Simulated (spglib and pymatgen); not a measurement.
SmAlPd in Pnma

Space group Pnma (No. 62); a = 7.040 Å, b = 4.507 Å, c = 7.781 Å, α = 90.00°, β = 90.00°, γ = 90.00°

| atom | site | symmetry | x | y | z |
|---|---|---|---|---|---|
| Sm | 4c | .m. | 0.0365 | 0.2500 | 0.3221 |
| Al | 4c | .m. | 0.1407 | 0.2500 | 0.9365 |
| Pd | 4c | .m. | 0.2219 | 0.7500 | 0.1182 |

### Question
Describe the stacking of atomic layers parallel to (011) and the surface mesh of an ideal cut.

### Answer
Surface mesh 7.040 Å × 8.992 Å, angle 90.0°, area 63.31 Å². The stacking repeats (up to a lateral shift) every 3.900 Å. Layers (atoms within 0.1 Å grouped), per mesh:

```
layer  height (Å)  atoms  gap to next (Å)
-----  ----------  -----  ---------------
1            0.00    Pd2             0.21
2            0.21    Al2             0.94
3            1.15    Sm2             0.56
4            1.72    Sm2             0.94
5            2.66    Al2             0.21
6            2.87    Pd2             1.03
```

Coordinates from mp-1102212 of the Materials Project (computed, not measured). Worked out with spglib and pymatgen to 0.01 Å.
